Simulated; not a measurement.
# Convergence series on Ti3Nb3Sn2 (P1, 8 atoms in the cell)

```
Ti3Nb3Sn2
1.0
    3.73513     2.15647     3.04713
   -3.73513     2.15647     3.04713
    0.00000    -4.31295     3.04713
Ti Nb Sn
3 3 2
Direct
  0.76315   0.24802   0.00217
  0.01253   0.73941   0.26270
  0.25327   0.98744   0.74155
  0.74674   0.25915   0.49618
  0.48556   0.74343   0.27408
  0.24323   0.51210   0.72656
  0.25495   0.26001   0.25084
  0.74057   0.75044   0.74592
```
Moments meant for the start (each program seeds them in its own way; μB, in the order of the atoms Ti Ti Ti Nb Nb Nb Sn Sn): 1.0 1.0 1.0 0.0 0.0 0.0 0.0 0.0.

Method of the run: PBEsol, harder PAW files (source: dft) made with PBE (plane waves).

The starting cell comes from a database of computed structures (which also holds hypothetical and non-ambient phases and stackings), without a prior relaxation at this level. Its atoms were displaced at random from the sites of space group no. 155. The starting moments vanished: the run ended non-magnetic. The program warned that a starting moment was not kept. In the base run, with a pressure of about -4 GPa the cell is away from its equilibrium volume at this level. In the base run, forces exceed 1 eV/Å. The program's pressure includes its estimate of the finite-basis (Pulay) stress. Without a gap this mesh is coarse (it stands for a supercell whose shortest vector is 16 Å).

Held fixed: kpoints.mp_grid.grid = 3 3 3; hamiltonian.xc = pbesol; hamiltonian.pseudopotentials = {kind: paw, source: dft}; magnetization.spin_polarized = true; scf.occupations.method = methfessel_paxton; scf.occupations.width = 0.272 eV.

ΔF is the free energy per atom less that of the last row (1295 eV).

The first pressure column holds the program's estimate of the finite-basis (Pulay) stress, which hides part of the cutoff error; the other is without it.

```tsv
basis.ecutwfc	ΔF (meV/atom)	pressure (GPa)	largest force (eV/Å)	pressure at a fixed set of plane waves (GPa)	plane waves	iterations	rough core time (s)
295 eV	10748.5	-7.74	1.530	-454.26	1743	20	50
370 eV	1651.2	-3.26	1.333	-95.91	2373	22	70
445 eV	___	-3.71	1.294	-19.12	3119	24	90
520 eV	___	-3.53	1.291	-5.69	3911	24	100
590 eV	2.5	-3.50	1.291	-3.77	4801	24	100
665 eV	0.39	-3.50	1.291	-3.52	5743	24	200
740 eV	0.25	-3.50	1.291	-3.50	6763	24	200
850 eV	0.20	-3.50	1.291	-3.51	8289	24	200
960 eV	0.12	-3.50	1.291	-3.51	9891	24	300
1110 eV	0.06	-3.50	1.291	-3.50	12293	24	300
1295 eV	0.00	-3.50	1.291	-3.50	15515	24	400
```

Complete the blanks.


- 445 eV, ΔF (meV/atom): 212.5
- 520 eV, ΔF (meV/atom): 23.0

Keys are those of the program.
